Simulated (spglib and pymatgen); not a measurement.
CsErZnSe$_{3}$: a form to analyse

This cell was written in a non-standard basis with a shifted origin.

```cif
data_Cs2Er2Se6Zn2
_chemical_formula_sum 'Cs2 Er2 Se6 Zn2'
_space_group_name_H-M_alt 'P 1'
_space_group_IT_number 1
_cell_length_a 13.80277
_cell_length_b 13.80277
_cell_length_c 11.71115
_cell_angle_alpha 46.540
_cell_angle_beta 37.352
_cell_angle_gamma 17.336
loop_
_space_group_symop_operation_xyz
  'x, y, z'
loop_
_atom_site_label
_atom_site_type_symbol
_atom_site_fract_x
_atom_site_fract_y
_atom_site_fract_z
_atom_site_occupancy
Cs1 Cs 0.59139 0.34257 0.84817 1
Cs2 Cs 0.55611 0.35433 0.37169 1
Er1 Er 0.57375 0.84845 0.60993 1
Er2 Er 0.07375 0.34845 0.10993 1
Se1 Se 0.28745 0.90529 0.28150 1
Se2 Se 0.65683 0.65409 0.47121 1
Se3 Se 0.49067 0.04281 0.74865 1
Se4 Se 0.86005 0.79161 0.93836 1
Se5 Se 0.47583 0.17583 0.32258 1
Se6 Se 0.67167 0.52107 0.89728 1
Zn1 Zn 0.43508 0.06134 0.28571 1
Zn2 Zn 0.71242 0.63556 0.93415 1
```

What is the symmetry of this crystal? Give space group, standard cell and sites.

Orthorhombic, point group mmm, Pearson symbol oS24; the primitive cell holds 12 atoms. Sites, in one of the equivalent choices of origin:

Space group Cmcm (No. 63); a = 4.1604 Å, b = 16.2907 Å, c = 10.9473 Å, α = β = γ = 90.00°

```csv
atom,site,symmetry,x,y,z
Cs,4c,m2m,0.0000,0.2559,0.2500
Er,4a,2/m..,0.0000,0.0000,0.0000
Zn,4c,m2m,0.0000,0.5371,0.2500
Se,4c,m2m,0.0000,0.0556,0.7500
Se,8f,m..,0.0000,0.6147,0.0579
```

Coordinates from mp-7155 of the Materials Project (computed, not measured). (spglib and pymatgen; tolerance 0.01 Å.)
